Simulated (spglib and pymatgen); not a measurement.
Film: Rb2LiRhCl6, P-3m1 (No. 164), a = b = 7.1251 Å, c = 6.0751 Å, α = β = 90.00°, γ = 120.00°.

Substrate: ZnO, P6₃mc (No. 186), a = b = 3.2373 Å, c = 5.2221 Å, α = β = 90.00°, γ = 120.00°; face (001).

### Question
Find a small coincidence cell for low-index faces of Rb2LiRhCl6 on ZnO (001), and its misfit.

### Answer
One answer among several that fit: lattice matching after Zur and McGill, cells up to 250 Å², about 3 % in length and 1 % in angle, strain as put on the film; geometry alone, chemistry at the interface ignored.

```tsv
film face	film meshes	substrate meshes	area (Å²)	side 1 (Å)	side 2 (Å)	angle (°)	strain 1 (%)	strain 2 (%)
(001)	4	19	172.5	14.11	14.11	60.0	-1.0	-1.0
(100)	none	–	–	–	–	–	–	–
(110)	none	–	–	–	–	–	–	–
(012)	none	–	–	–	–	–	–	–
```

ZnO: Coordinates from mp-2133 of the Materials Project (computed, not measured).

The structure is the DFT-relaxed one (GGA, GGA+U or r2SCAN) of Materials Project entry mp-1206187. Worked out with spglib and pymatgen to 0.01 Å.
